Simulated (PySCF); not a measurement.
Vertical excitations of a molecule C₂H₆FNSi from TDA-PBE/def2-SVPD (PySCF), as energy in eV (oscillator strength): 4.92 (0.003), 6.14 (0.020), 6.68 (0.045), 6.87 (0.141), 7.02 (0.044), 7.05 (0.023), 7.35 (0.016), 7.57 (0.031), 7.60 (0.045), 7.71 (0.077). Lowest triplet (TDA): 4.33 eV. The structure is a stationary point at ωB97X-D3(BJ)/def2-SVP. The values are those of a single conformer.

Question: Identify the compound among the candidates.
A. FC/N=C\[SiH3]
B. C=C[SiH](N)F
C. F[SiH]1CNC1
D. C=C(F)[SiH2]N

Answer: B, C=C[SiH](N)F
